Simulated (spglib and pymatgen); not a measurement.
```cif
data_H8F16Fe6O4
_chemical_formula_sum 'Fe6 H8 O4 F16'
_space_group_name_H-M_alt 'C2/m'
_space_group_IT_number 12
_space_group_name_Hall '-C 2y'
_cell_length_a 7.73962
_cell_length_b 7.62073
_cell_length_c 7.51276
_cell_angle_alpha 90.000
_cell_angle_beta 118.010
_cell_angle_gamma 90.000
loop_
_atom_site_label
_atom_site_type_symbol
_atom_site_symmetry_multiplicity
_atom_site_Wyckoff_symbol
_atom_site_fract_x
_atom_site_fract_y
_atom_site_fract_z
_atom_site_occupancy
Fe1 Fe 2 a 0.00000 0.00000 0.00000 1
Fe2 Fe 4 f 0.25000 0.25000 0.50000 1
H1 H 8 j 0.20421 0.39577 0.08444 1
O1 O 4 i 0.24377 0.50000 0.03432 1
F1 F 8 j 0.13025 0.20689 0.21025 1
F2 F 4 i 0.31735 0.00000 0.56121 1
F3 F 4 h 0.50000 0.29428 0.50000 1
```

Question: Decompose the zone-centre vibrations into irreducible representations and say which are IR or Raman active.

Answer: Point group 2/m, 17 atoms in the primitive cell, 51 modes. Γ = 11Ag + 10Bg + 13Au + 17Bu. Acoustic: Au + 2Bu. IR active: 12Au + 15Bu. Raman active: 11Ag + 10Bg. Silent: none. (Labels as in phonopy's character tables, standard setting.)

Question: State what symmetry allows for the dielectric, piezoelectric and elastic tensors.

Answer: 
| Item | Value |
|---|---|
| Point group | 2/m |
| Centre of inversion | yes |
| Chiral (Sohncke) group | no |
| Spontaneous polarisation | forbidden |
| Dielectric tensor | 4 independent; non-zero ε11, ε22, ε33, ε13 |
| Piezoelectric tensor | all zero |
| Elastic tensor | 13 independent; non-zero C11, C12, C13, C15, C22, C23, C25, C33, C35, C44, C46, C55, C66 |

(Cartesian frame: b along y, a along x; Voigt indices.)

Structure: Materials Project mp-696951, relaxed with DFT. Worked out with spglib and pymatgen to 0.01 Å.
